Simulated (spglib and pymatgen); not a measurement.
Space group P6/mmm (No. 191); a = b = 4.951 Å, c = 6.038 Å, α = β = 90.00°, γ = 120.00°

```tsv
atom	site	symmetry	x	y	z
Cs	1b	6/mmm	0.0000	0.0000	0.5000
C	6l	mm2	0.1665	0.3329	0.0000
C	2c	-6m2	0.3333	0.6667	0.0000
```

Q: How many optical modes are there at Γ, of which symmetry, and which show in IR and Raman spectra?

A: Point group 6/mmm, 9 atoms in the primitive cell, 27 modes. Γ = A1g + A2g + 2B1g + E1g + 3E2g + 3A2u + B1u + B2u + 4E1u + E2u. Acoustic: A2u + E1u. IR active: 2A2u + 3E1u. Raman active: A1g + E1g + 3E2g. Silent: A2g + 2B1g + B1u + B2u + E2u. (Labels as in phonopy's character tables, standard setting.)

The structure is the DFT-relaxed one (GGA, GGA+U or r2SCAN) of Materials Project entry mp-28861. Analysis: spglib and pymatgen, 0.01 Å.
